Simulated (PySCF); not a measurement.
Si(F)2(Br)(Me) (CH3BrF2Si), SMILES C[Si](F)(Br)F. Atoms are numbered in the order given.

```xyz
8

C     -1.5816    -1.6114     0.0000
Si     0.0686    -0.8025     0.0000
F      0.9278    -1.2467     1.2872
F      0.9278    -1.2467    -1.2872
Br    -0.0686     1.3910     0.0000
H     -2.1525    -1.3168     0.8926
H     -2.1525    -1.3168    -0.8926
H     -1.4660    -2.7061     0.0000
```
Charge 0, spin multiplicity 1.

The structure is a stationary point at PBE0-D3(BJ)/def2-SVP.

The numbers are results of CAM-B3LYP/def2-TZVP (PySCF), not measurements.

Symmetry labels are those of the subgroup Cs that the program uses (full group Cs).

Computed valence orbital energies around the gap with their symmetry:
```csv
orbital,symmetry,energy (eV)
HOMO−7,A",-14.26
HOMO−6,A",-13.92
HOMO−5,A',-13.76
HOMO−4,A",-13.37
HOMO−3,A',-13.02
HOMO−2,A',-11.44
HOMO−1,A",-10.40
HOMO,A',-10.33
LUMO,A',1.40
LUMO+1,A',2.18
LUMO+2,A",2.19
LUMO+3,A',2.48
```
